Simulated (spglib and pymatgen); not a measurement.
## Er₆MnBi₂ in P-62m

Space group P-62m (No. 189); a = 8.146 Å, b = 8.146 Å, c = 4.364 Å, α = 90.00°, β = 90.00°, γ = 120.00°

```json
[
 {"atom": "Er", "site": "3f", "symmetry": "m2m", "x": "0.0000", "y": "0.2352", "z": "0.0000"},
 {"atom": "Er", "site": "3g", "symmetry": "m2m", "x": "0.3958", "y": "0.3958", "z": "0.5000"},
 {"atom": "Mn", "site": "1b", "symmetry": "-62m", "x": "0.0000", "y": "0.0000", "z": "0.5000"},
 {"atom": "Bi", "site": "2c", "symmetry": "-6..", "x": "0.3333", "y": "0.6667", "z": "0.0000"}
]
```

### Question
Do the factor-group analysis of the Γ-point phonons.

### Answer
Point group -6m2, 9 atoms in the primitive cell, 27 modes. Γ = 2A1' + 2A2' + 7E' + A1'' + 4A2'' + 2E''. Acoustic: E' + A2''. IR active: 6E' + 3A2''. Raman active: 2A1' + 6E' + 2E''. Silent: 2A2' + A1''. (Labels as in phonopy's character tables, standard setting.)

### Question
Can this crystal be polar, piezoelectric or chiral, and how many independent tensor components has it?

### Answer
| Property | Result |
|---|---|
| Point group | -6m2 |
| Centre of inversion | no |
| Chiral (Sohncke) group | no |
| Spontaneous polarisation | forbidden |
| Dielectric tensor | 2 independent; non-zero ε11, ε22, ε33 |
| Piezoelectric tensor | 1 independent; non-zero d11, d12, d26 |
| Elastic tensor | 5 independent; non-zero C11, C12, C13, C22, C23, C33, C44, C55, C66 |

(Cartesian frame: a along x, b in the xy plane; Voigt indices.)

Structure: Materials Project mp-23039, relaxed with DFT. By spglib and pymatgen, symprec 0.01 Å.
